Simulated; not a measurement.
Isomers of C5H6, B3LYP-D3(BJ)/def2-TZVP minima from an xTB search, which can miss the lowest.
Isomer 1, SMILES C1=CCC=C1 (charge 0, multiplicity 1):
| atom | x (Å) | y (Å) | z (Å) |
|---|---|---|---|
| C | -0.8409 | 0.9818 | 0.1707 |
| C | -1.1320 | -0.3300 | 0.1721 |
| C | 0.1275 | -1.1127 | -0.0595 |
| C | 1.1751 | -0.0462 | -0.1922 |
| C | 0.5957 | 1.1585 | -0.0562 |
| H | -1.5428 | 1.7912 | 0.3128 |
| H | -2.1040 | -0.7776 | 0.3141 |
| H | 0.0625 | -1.7375 | -0.9585 |
| H | 0.3426 | -1.7978 | 0.7694 |
| H | 2.2213 | -0.2455 | -0.3688 |
| H | 1.0952 | 2.1158 | -0.1038 |
Isomer 2, SMILES C#CC(=C)C (charge 0, multiplicity 1):
```csv
atom,x (Å),y (Å),z (Å)
C,-1.7601,1.6752,0.3429
C,-0.9884,0.7747,0.1421
C,-0.0263,-0.2558,-0.0803
C,-0.4021,-1.4725,-0.4861
C,1.4120,0.1176,0.1696
H,-2.4536,2.4606,0.5161
H,-1.4416,-1.7140,-0.6581
H,0.3300,-2.2516,-0.6539
H,1.5503,0.4415,1.2033
H,1.7082,0.9516,-0.4701
H,2.0715,-0.7272,-0.0256
```

Frozen-core correlation. MP2 and its Hartree–Fock in cc-pVQZ are density fitted.

Programs: an electronic-structure code.

The energy of isomer 2 above isomer 1 is E(isomer 2) − E(isomer 1). Total energies (hartree):

```
level                isomer 2      isomer 1
---------------  ------------  ------------
HF/cc-pVTZ       -192.8162268  -192.8581203
MP2/cc-pVTZ      -193.6151297  -193.6631496
HF/cc-pVQZ       -192.8283292  -192.8701373
MP2/cc-pVQZ      -193.6764991  -193.7248260
CCSD(T)/cc-pVTZ  -193.6884634  -193.7358450
```

Work out the energy of isomer 2 above isomer 1 at the basis-set limit: extrapolate the MP2 correlation part as X⁻³, take Hartree–Fock from the larger set, and add the CCSD(T) − MP2 difference of cc-pVTZ.


1. Differences (1 hartree = 627.509 kcal/mol): HF/cc-pVTZ 26.289; MP2/cc-pVTZ 30.133; HF/cc-pVQZ 26.235; MP2/cc-pVQZ 30.326; CCSD(T)/cc-pVTZ 29.732.
2. Correlation parts, MP2 less HF: 3.844 in cc-pVTZ (X = 3), 4.091 in cc-pVQZ (X = 4).
3. Limit (4³·(4.091) − 3³·(3.844))/(4³ − 3³) = 4.270; with HF/cc-pVQZ it gives 30.505.
4. CCSD(T) less MP2 in cc-pVTZ: -0.401.
Result: 30.10 kcal/mol, against 30.13 at MP2/cc-pVTZ. It is an estimate of this method's limit, not of the exact value.
